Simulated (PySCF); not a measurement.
Gas-phase reaction: 2 CH3SiH + 2 H = vinylsilane + SiH4

Computed with PySCF and rigid-rotor harmonic-oscillator thermochemistry at 1 bar. † marks an energy on the PBE0/def2-TZVP geometry and frequencies. MP2 and CCSD(T) freeze the core. Open shells (unrestricted): H (multiplicity 2); the rest are closed-shell singlets. CH3SiH: computed as isolated molecules; such fragments, hydroxides, amides, oligomers or adducts are transient or little studied in the gas. MP2 isn't extrapolated to the basis-set limit. CCSD(T) isn't extrapolated to the basis-set limit.

```json
[
 {"level": "BLYP/def2-TZVP†", "ΔH°(298 K), kJ": "…"},
 {"level": "CCSD(T)/def2-SVP†", "ΔH°(298 K), kJ": "…"},
 {"level": "M06-2X/def2-TZVP†", "ΔH°(298 K), kJ": "-708"},
 {"level": "MP2/def2-TZVPP†", "ΔH°(298 K), kJ": "-721"},
 {"level": "PBE0/def2-QZVP†", "ΔH°(298 K), kJ": "-710"},
 {"level": "ωB97X-V/def2-TZVP†", "ΔH°(298 K), kJ": "…"}
]
```

Problem. Some entries are withheld; supply them.

Solution. 
- BLYP/def2-TZVP†, ΔH°(298 K), kJ: -712
- CCSD(T)/def2-SVP†, ΔH°(298 K), kJ: -709
- ωB97X-V/def2-TZVP†, ΔH°(298 K), kJ: -739
